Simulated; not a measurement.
Molecule: C$_{2}$H$_{2}$, net charge 0, singlet state. 
Structure (B3LYP-D3(BJ)/def2-TZVP minimum search):
SMILES: [C]=C
```xyz
4

C     -0.4393     0.0812     0.1600
C      0.7558    -0.1397    -0.2753
H     -0.6164     0.8301     0.9282
H     -1.2827    -0.4790    -0.2365
```

Basis-set convergence of Hartree-Fock and MP2 correlation energies (hartree) with the program. Cores are frozen in the correlated levels unless marked. No spin-orbit coupling. Non-relativistic.

The Hartree-Fock reference is unstable (checked in the largest basis), which strains HF and MP2. 

```
basis        functions      E(HF)  E(corr, MP2)
-----------  ---------  ---------  ------------
aug-cc-pVDZ         64  -76.77740      -0.23792
aug-cc-pVTZ        138  -76.79491      -0.28628
aug-cc-pVQZ        252  -76.79914      -0.30274
```

Extrapolating the two largest sets (X = 3 and 4) as X^-3: E(corr) = (64·(-0.30274) - 27·(-0.28628))/37 = -0.3148 Eh, an estimate of the basis-set limit. The largest set recovers 96.2 % of it, the smallest 75.6 %.
